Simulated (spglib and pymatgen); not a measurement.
Total pair distribution g(r) of the ideal crystal, all pairs weighted alike, broadened by a Gaussian of σ = 0.08 Å:

```
r (Å) | g(r)
      1.4 |  0.00
      1.5 |  0.03
      1.6 | ####### 0.52
      1.7 | ############################## 2.26
      1.8 | ############################ 2.10
      1.9 | ##### 0.41
      2.0 |  0.02
      2.1 |  0.00
      2.2 | ## 0.12
      2.3 | ########### 0.79
      2.4 | ################# 1.31
      2.5 | ############ 0.92
      2.6 | #### 0.31
      2.7 | ### 0.26
      2.8 | ############### 1.14
      2.9 | ################# 1.31
      3.0 | ########## 0.76
      3.1 | ##################### 1.57
      3.2 | ########################## 1.98
      3.3 | ############## 1.04
      3.4 | ########## 0.77
      3.5 | ################### 1.43
      3.6 | ################## 1.39
      3.7 | ############ 0.91
      3.8 | ############## 1.08
      3.9 | ################### 1.45
      4.0 | ################# 1.32
      4.1 | ########### 0.86
      4.2 | ####### 0.56
      4.3 | ######### 0.65
      4.4 | ########### 0.87
      4.5 | ############ 0.94
      4.6 | ########### 0.83
      4.7 | ############# 0.98
      4.8 | ############### 1.15
      4.9 | ############## 1.08
      5.0 | ########### 0.84
      5.1 | ########## 0.75
      5.2 | ########## 0.77
      5.3 | ########## 0.77
      5.4 | ########## 0.78
      5.5 | ################ 1.20
      5.6 | ############### 1.10
      5.7 | ########## 0.76
      5.8 | ############ 0.93
      5.9 | ############ 0.94
      6.0 | ############# 0.96
```

Task: Which structure gives this pair distribution?
A) NaCaVO4, Cmcm (No. 63), a = 5.9775 Å, b = 9.4186 Å, c = 7.2049 Å, α = β = γ = 90.00°
B) CsNaTiO3, Cmcm (No. 63), a = 6.0752 Å, b = 11.3944 Å, c = 5.6711 Å, α = β = γ = 90.00°
C) Cs2NaVO4, P2₁/m (No. 11), a = 6.1914 Å, b = 6.2830 Å, c = 8.4356 Å, α = γ = 90.00°, β = 93.12°
D) Cs2LiVO4, Cmc2₁ (No. 36), a = 6.1320 Å, b = 12.5336 Å, c = 8.3338 Å, α = β = γ = 90.00°

Result: C, Cs2NaVO4, P2₁/m (No. 11), a = 6.1914 Å, b = 6.2830 Å, c = 8.4356 Å, α = γ = 90.00°, β = 93.12°

Other candidates: CsNaTiO3, DFT-relaxed, Materials Project mp-560791; NaCaVO4, DFT-relaxed, Materials Project mp-19302; Cs2LiVO4, DFT-relaxed, Materials Project mp-541190.

Structure: Materials Project mp-19447, relaxed with DFT. Analysis: spglib and pymatgen, 0.01 Å.
